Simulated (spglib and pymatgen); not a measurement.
```cif
data_CuDy2O14S2Te2
_chemical_formula_sum 'Dy2 Cu1 Te2 S2 O14'
_space_group_name_H-M_alt 'P-1'
_space_group_IT_number 2
_space_group_name_Hall '-P 1'
_cell_length_a 5.20637
_cell_length_b 7.97375
_cell_length_c 8.22051
_cell_angle_alpha 62.057
_cell_angle_beta 74.262
_cell_angle_gamma 85.232
loop_
_atom_site_label
_atom_site_type_symbol
_atom_site_symmetry_multiplicity
_atom_site_Wyckoff_symbol
_atom_site_fract_x
_atom_site_fract_y
_atom_site_fract_z
_atom_site_occupancy
Dy1 Dy 2 i 0.07060 0.25160 0.01780 1
Cu1 Cu 1 b 0.00000 0.00000 0.50000 1
Te1 Te 2 i 0.50950 0.27150 0.34540 1
S1 S 2 i 0.25520 0.74700 0.25130 1
O1 O 2 i 0.14470 0.58630 0.24090 1
O2 O 2 i 0.14200 0.74560 0.43580 1
O3 O 2 i 0.44930 0.26130 0.78530 1
O4 O 2 i 0.17590 0.92140 0.09280 1
O5 O 2 i 0.74960 0.43960 0.10960 1
O6 O 2 i 0.26910 0.18770 0.25500 1
O7 O 2 i 0.74930 0.07200 0.34160 1
```

### Question
Decompose the zone-centre vibrations into irreducible representations and say which are IR or Raman active.

### Answer
Point group -1, 21 atoms in the primitive cell, 63 modes. Γ = 30Ag + 33Au. Acoustic: 3Au. IR active: 30Au. Raman active: 30Ag. Silent: none. (Labels as in phonopy's character tables, standard setting.)

The structure is the DFT-relaxed one (GGA, GGA+U or r2SCAN) of Materials Project entry mp-1190393. Analysis: spglib and pymatgen, 0.01 Å.
